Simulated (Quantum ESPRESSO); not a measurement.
```
CELL_PARAMETERS angstrom
      0.00000     5.60290     5.60290
      5.60290     0.00000     5.60290
      5.60290     5.60290     0.00000
ATOMIC_POSITIONS crystal
  Cs 0.75000 0.75000 0.75000
  Cs 0.25000 0.25000 0.25000
  Sc 0.00000 0.00000 0.00000
  Tl 0.50000 0.50000 0.50000
  Cl 0.77638 0.22362 0.22362
  Cl 0.22362 0.77638 0.77638
  Cl 0.22362 0.77638 0.22362
  Cl 0.77638 0.22362 0.77638
  Cl 0.22362 0.22362 0.77638
  Cl 0.77638 0.77638 0.22362
```
Geometry: a computed entry of the Materials Project; it was not checked against measured cells. It is Cs2ScTlCl6 in Fm-3m; whether this form has been observed was not checked. Stability against distortions was not tested. The run has no spin polarisation.

A lattice sum over point charges, one formal value an element (Cs +1, Sc +3, Tl +1, Cl -1), with no Sternheimer factor, costs far less than a self-consistent run. Taken along the main axis of each site's self-consistent tensor, it gives:

```
site                          V along that axis, point charges (a.u.)
----------------------------  ---------------------------------------
Cl (atoms 5, 6, 7, 8, 9, 10)                                    0.048
```

### Question
How do the values of the PAW reconstruction of the field gradient on a scalar-relativistic PBE ground state (a modified build of Quantum ESPRESSO, JTH datasets) compare?

### Answer
```
site  Vzz, PAW (a.u.)  PAW over point charges
----  ---------------  ----------------------
Cl              0.645                      13
```
  Cores are frozen. Against all-electron runs on small test molecules, this scheme's |Vzz| missed by −3 to −9 % on Cl.
